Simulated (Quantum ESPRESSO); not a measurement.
## Ca(CdP)₂: field gradients at the nuclei

```yaml
crystal:
  lattice:
    - [4.29231, 0.00000, 0.00000]
    - [-2.14616, 3.71725, 0.00000]
    - [0.00000, 0.00000, 7.05545]
  atoms:
    - { symbol: Ca, position: [0.00000, 0.00000, 0.00000] }
    - { symbol: Cd, position: [0.33333, 0.66667, 0.63811] }
    - { symbol: Cd, position: [0.66667, 0.33333, 0.36189] }
    - { symbol: P, position: [0.66667, 0.33333, 0.75947] }
    - { symbol: P, position: [0.33333, 0.66667, 0.24053] }
```
The cell comes from the Materials Project (a computed structure). It is Ca(CdP)2 in P-3m1; whether this form has been observed was not checked. Stability against distortions was not tested. Forces on the atoms reach 0.10 eV/Å at this level.

Principal values are ordered |Vxx| ≤ |Vyy| ≤ |Vzz|, η = (Vxx − Vyy)/Vzz, and C_Q = eQVzz/h is given by its size. Cores are frozen. Ca, Cd had no test against all-electron runs.

Quadrupole moments taken as inputs (sizes, barn, from the tables of PySCF and pymatgen): ⁴³Ca 0.0408.

### Question
What do the calculations give at each independent site (field gradients by the PAW reconstruction of the field gradient on a scalar-relativistic PBE ground state (a modified build of Quantum ESPRESSO, JTH datasets), 20 Ha, k-mesh 6×6×3 through Γ)?

### Answer
```
site             site symmetry  Vzz (a.u.)   η_Q  ∣C_Q∣ (MHz)
---------------  -------------  ----------  ----  -----------
Ca (atom 1)                -3m       0.048  0.00  0.46 (⁴³Ca)
Cd (atoms 2, 3)             3m       0.349  0.00            –
P (atoms 4, 5)              3m  under 0.02     –            –
```
